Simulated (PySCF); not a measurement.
Gas-phase reaction: 2 CCl3F = 2 F + C2Cl4 + Cl2

Method: PySCF energies plus ideal-gas RRHO corrections (1 bar). 'Table' is the NASA 1993 thermochemical table (part measured, part estimated). † marks an energy on the PBE0/def2-TZVP geometry and frequencies; other levels use their own. 6-31G* has spherical d functions here. Open shells (unrestricted): F (multiplicity 2, electronic degeneracy 6); the rest are closed-shell singlets. Spin-orbit splitting is ignored; it lowers the true energy and changes the entropy of F. B3LYP is the form with VWN-RPA correlation. The harmonic model lacks anharmonicity and excited electronic states, which grow with temperature; levels with a mode under 35 cm⁻¹ are left out. Soft modes under 120 cm⁻¹ make the harmonic entropy rough for C2Cl4. The table's entry may be an old estimate for CCl3F, C2Cl4 (not checked at source).

```
level               ΔH°(298 K), kJ  minus table  ΔG°(800 K), kJ
------------------  --------------  -----------  --------------
table                        716.5            -           504.3
B3LYP/6-31G*                 728.3         11.8           514.5
HF/6-31G*                    457.9       -258.6           240.6
PBE/def2-TZVP†               756.9         40.4           542.9
PBE0/def2-QZVP†              710.6         -5.9           496.6
PBE0/def2-TZVP               714.5         -2.0           500.5
ωB97M-V/def2-TZVP†           734.8         18.3           520.8
ωB97X-V/def2-TZVP†           739.1         22.6           525.1
```
